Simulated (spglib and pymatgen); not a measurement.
# Ti5Al2C3 in R-3m

Space group R-3m, hexagonal axes (No. 166); a = 3.0731 Å, b = 3.0731 Å, c = 48.6188 Å, α = 90.00°, β = 90.00°, γ = 120.00°

```tsv
atom	site	symmetry	x	y	z
Ti	3b	-3m	0.0000	0.0000	0.5000
Ti	6c	3m	0.0000	0.0000	0.2152
Ti	6c	3m	0.0000	0.0000	0.3099
Al	6c	3m	0.0000	0.0000	0.4039
C	6c	3m	0.0000	0.0000	0.1400
C	3a	-3m	0.0000	0.0000	0.0000
```

How many optical modes are there at Γ, of which symmetry, and which show in IR and Raman spectra?

Point group -3m, 10 atoms in the primitive cell, 30 modes. Γ = 4A1g + 4Eg + 6A2u + 6Eu. Acoustic: A2u + Eu. IR active: 5A2u + 5Eu. Raman active: 4A1g + 4Eg. Silent: none. (Labels as in phonopy's character tables, standard setting.)

The structure is the DFT-relaxed one (GGA, GGA+U or r2SCAN) of Materials Project entry mp-1079706. Worked out with spglib and pymatgen to 0.01 Å.
